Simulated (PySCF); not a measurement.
F3Si, SMILES F[Si](F)F (connectivity only; charge and spin as stated), charge +1, multiplicity 1.

Geometry optimised at TPSSh-D3(BJ)/def2-TZVP. The spin state was assumed, not searched. The isomer is the one that the SMILES or the coordinates give; other isomers of the formula were not compared.

Two levels are set side by side: TDA-PBE/def2-SVPD (PySCF) and TDA-PBE0/def2-SVPD (PySCF). Vertical, same geometry. The lowest singlet is HOMO→LUMO 100 % with PBE and HOMO→LUMO 99 % with the other functional; states are paired by order. Differences are taken from unrounded values.

| quantity | TDA-PBE0 | TDA-PBE | TDA-PBE minus TDA-PBE0 |
|---|---|---|---|
| lowest singlet excitation (eV) | 8.81 | 7.71 | -1.10 |
| lowest triplet excitation (TDA) (eV) | 8.42 | 7.38 | -1.04 |
| first bright state (f over 0.05) (eV) | 10.77 | 9.70 | -1.07 |
| its oscillator strength | 0.14 | 0.12 | -0.02 |

Functionals without exact exchange tend to place singlet excitations lower, as here. Differences between two approximate levels are no errors against the true value.

Rough cost on one machine, each run with all the roots and properties that it gave: TDA-PBE0 against TDA-PBE about 2 times.
